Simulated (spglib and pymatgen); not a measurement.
The cell below is in an arbitrary setting: basis, origin, orientation and order of atoms are not standard.

```cif
data_Co2K12Se8
_chemical_formula_sum 'Co2 K12 Se8'
_space_group_name_H-M_alt 'P 1'
_space_group_IT_number 1
_cell_length_a 12.98638
_cell_length_b 12.98638
_cell_length_c 10.21702
_cell_angle_alpha 113.165
_cell_angle_beta 141.883
_cell_angle_gamma 94.102
loop_
_space_group_symop_operation_xyz
  'x, y, z'
loop_
_atom_site_label
_atom_site_type_symbol
_atom_site_fract_x
_atom_site_fract_y
_atom_site_fract_z
_atom_site_occupancy
Co1 Co 0.35815 0.25487 0.33911 1
Co2 Co 0.52482 0.92153 0.83911 1
K1 K 0.62895 0.73488 0.12989 1
K2 K 0.83337 0.11636 0.53731 1
K3 K 0.83558 0.44151 0.62989 1
K4 K 0.24890 0.53188 0.36836 1
K5 K 0.27706 0.06004 0.86836 1
K6 K 0.62895 0.73488 0.56994 1
K7 K 0.86153 0.64452 0.03731 1
K8 K 0.83558 0.44151 0.18983 1
K9 K 0.18890 0.29483 0.68983 1
K10 K 0.27563 0.88157 0.06994 1
K11 K 0.83337 0.11636 0.95284 1
K12 K 0.27706 0.06004 0.45284 1
Se1 Se 0.83548 0.92153 0.14977 1
Se2 Se 0.69579 0.19034 0.14448 1
Se3 Se 0.39472 0.38927 0.64448 1
Se4 Se 0.66881 0.25487 0.64977 1
Se5 Se 0.99150 0.98606 0.83805 1
Se6 Se 0.29257 0.78713 0.33805 1
Se7 Se 0.29257 0.78713 0.74127 1
Se8 Se 0.39472 0.38927 0.24127 1
```

Problem. Find the space group, the conventional cell and the occupied Wyckoff positions.

Solution. Hexagonal, point group 6mm, Pearson symbol hP22; the primitive cell holds 22 atoms. Sites, in one of the equivalent choices of origin:

Space group P6₃mc (No. 186); a = b = 10.217 Å, c = 8.016 Å, α = β = 90.00°, γ = 120.00°

```tsv
atom	site	symmetry	x	y	z
K	6c	.m.	0.2934	0.1467	0.0434
K	6c	.m.	0.5282	0.0563	0.3664
Co	2b	3m.	0.3333	0.6667	0.2526
Se	2b	3m.	0.6667	0.3333	0.0633
Se	6c	.m.	0.1989	0.3979	0.1548
```

The structure is the DFT-relaxed one (GGA, GGA+U or r2SCAN) of Materials Project entry mp-14795. Analysis: spglib and pymatgen, 0.01 Å.
